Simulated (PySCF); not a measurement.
Gas-phase reaction: GeHF3 + 4 HCl + 4 GeH2 → 3 GeH3F + 2 GeH2Cl2

Computed with PySCF (xtb for GFN2) and rigid-rotor harmonic-oscillator thermochemistry at 1 bar. † marks an energy on the PBE0/def2-TZVP geometry and frequencies; other levels use their own. CCSD(T) freezes the core. 6-31G* has spherical d functions here. All species are closed-shell singlets. Ge: all electrons, no relativistic terms. GeHF3, GeH2: computed as isolated molecules; such fragments, hydroxides, amides, oligomers or adducts are transient or little studied in the gas. CCSD(T) isn't extrapolated to the basis-set limit; its ΔH°(298 K) is -844.7 kJ in def2-SVP and -886.0 kJ in def2-TZVPP. The harmonic model lacks anharmonicity and excited electronic states, which grow with temperature; levels with a mode under 35 cm⁻¹ are left out.

```tsv
level	ΔE electronic, kJ	ΔH°(298 K), kJ	ΔS°(298 K), J/K	ΔG°(2000 K), kJ
BLYP/def2-TZVP†	-797	-752	-566	354
CCSD(T)/def2-SVP†	-889	-845	-566	262
CCSD(T)/def2-TZVPP†	-931	-886	-566	221
GFN2-xTB	-791	-740	-562	353
HF/6-31G*	-900	-853	-569	270
M06-2X/def2-TZVP†	-958	-914	-566	193
PBE/def2-TZVP†	-905	-860	-566	246
ωB97X-V/def2-TZVP†	-972	-927	-566	179
```
ΔH° is lowest at ωB97X-V/def2-TZVP† and highest at GFN2-xTB. No reference value is set beside these.
